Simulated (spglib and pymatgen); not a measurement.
**Zn$_{3}$Cu$_{2}$H$_{14}$(SO$_{9}$)$_{2}$: one structure**

Space group P-1 (No. 2); a = 5.364 Å, b = 6.331 Å, c = 10.433 Å, α = 85.31°, β = 89.57°, γ = 89.64°

| atom | site | symmetry | x | y | z |
|---|---|---|---|---|---|
| Zn | 1a | -1 | 0.0000 | 0.0000 | 0.0000 |
| Zn | 2i | 1 | 0.4901 | 0.2502 | 0.5048 |
| Cu | 1b | -1 | 0.0000 | 0.0000 | 0.5000 |
| Cu | 1g | -1 | 0.0000 | 0.5000 | 0.5000 |
| H | 2i | 1 | 0.7838 | 0.6476 | 0.0676 |
| H | 2i | 1 | 0.3507 | 0.2724 | 0.0647 |
| H | 2i | 1 | 0.1862 | 0.6682 | 0.1403 |
| H | 2i | 1 | 0.4193 | 0.8029 | 0.0885 |
| H | 2i | 1 | 0.1074 | 0.2148 | 0.6818 |
| H | 2i | 1 | 0.3035 | 0.0060 | 0.3166 |
| H | 2i | 1 | 0.3230 | 0.4978 | 0.3197 |
| S | 2i | 1 | 0.7699 | 0.3010 | 0.2195 |
| O | 2i | 1 | 0.7902 | 0.2775 | 0.3622 |
| O | 2i | 1 | 0.5091 | 0.3522 | 0.1847 |
| O | 2i | 1 | 0.0673 | 0.5244 | 0.8321 |
| O | 2i | 1 | 0.8496 | 0.0994 | 0.1705 |
| O | 2i | 1 | 0.3198 | 0.0031 | 0.4091 |
| O | 2i | 1 | 0.3185 | 0.5145 | 0.4113 |
| O | 2i | 1 | 0.1366 | 0.2344 | 0.5899 |
| O | 2i | 1 | 0.2845 | 0.2257 | 0.9829 |
| O | 2i | 1 | 0.2464 | 0.8125 | 0.1209 |

**Question.** Which lines does a powder of this crystal give with Co Kα radiation (λ = 1.79026 Å)?

**Answer.** Simulated powder pattern, Co Kα, λ = 1.79026 Å (kinematic, ideal powder, no thermal factors, no anomalous dispersion; the 30 strongest lines at most, above 1 %, up to 2θ = 90°):

```tsv
2θ (°)	d (Å)	I/Imax (%)	hkl
9.88	10.398	100	(001)
19.21	5.364	4.9	(100)
19.79	5.209	15	(0 -1 1)
19.83	5.199	55	(002)
21.58	4.781	14	(101)
25.23	4.098	8.6	(110)
26.81	3.861	6.5	(0 -1 2)
29.93	3.466	19	(003)
31.64	3.284	8.3	(-1 1 2)
33.04	3.148	10	(013)
33.17	3.136	6.1	(1 -1 2)
38.34	2.726	11	(120)+(113)
38.53	2.713	16	(1 -2 0)
38.93	2.686	5.7	(121)
40.28	2.600	7.1	(004)
40.39	2.593	11	(-2 0 1)
40.55	2.583	5.2	(1 -2 1)
42.11	2.492	17	(122)
43.98	2.390	6.9	(202)
44.25	2.377	12	(-2 0 2)
44.90	2.344	5.1	(1 2 -2)
44.94	2.342	17	(1 -2 2)
47.46	2.224	6.5	(123)
50.10	2.114	5.7	(-2 0 3)
54.50	1.955	7.2	(124)
54.87	1.943	6.4	(-1 2 4)
57.53	1.860	7.5	(-2 0 4)
59.02	1.817	6.7	(1 -2 4)
69.14	1.577	4.7	(040)
78.43	1.416	4.6	(1 2 -6)
```

Structure: Materials Project mp-1204058, relaxed with DFT. Analysis: spglib and pymatgen, 0.01 Å.
